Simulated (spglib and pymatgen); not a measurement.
```cif
data_Cl16Ga4Li4
_chemical_formula_sum 'Li4 Ga4 Cl16'
_space_group_name_H-M_alt 'P21/c'
_space_group_IT_number 14
_space_group_name_Hall '-P 2ybc'
_cell_length_a 7.00195
_cell_length_b 6.55229
_cell_length_c 12.85797
_cell_angle_alpha 90.000
_cell_angle_beta 92.860
_cell_angle_gamma 90.000
loop_
_atom_site_label
_atom_site_type_symbol
_atom_site_symmetry_multiplicity
_atom_site_Wyckoff_symbol
_atom_site_fract_x
_atom_site_fract_y
_atom_site_fract_z
_atom_site_occupancy
Li1 Li 4 e 0.14924 0.02075 0.36757 1
Ga1 Ga 4 e 0.29865 0.32666 0.10199 1
Cl1 Cl 4 e 0.31104 0.31743 0.45008 1
Cl2 Cl 4 e 0.18551 0.63503 0.06740 1
Cl3 Cl 4 e 0.06968 0.18671 0.19026 1
Cl4 Cl 4 e 0.56870 0.32437 0.19185 1
```

Treat the ions as point charges Li +1, Ga +3, Cl -1: what are the Madelung potentials and the lattice sum per formula unit?

Ewald energy -61.06 eV per LiGaCl4 (-5891 kJ/mol). Potentials: Li (4e) -9.13 V, Ga (4e) -23.28 V, Cl (4e at 0.311, 0.317, 0.450) 10.78 V, Cl (4e at 0.186, 0.635, 0.067) 11.36 V, Cl (4e at 0.070, 0.187, 0.190) 10.30 V, Cl (4e at 0.569, 0.324, 0.192) 10.71 V (zero of potential: the cell average). This is the point-charge term alone, without repulsion, polarisation or covalency.

Structure: Materials Project mp-28341, relaxed with DFT. Analysis: spglib and pymatgen, 0.01 Å.
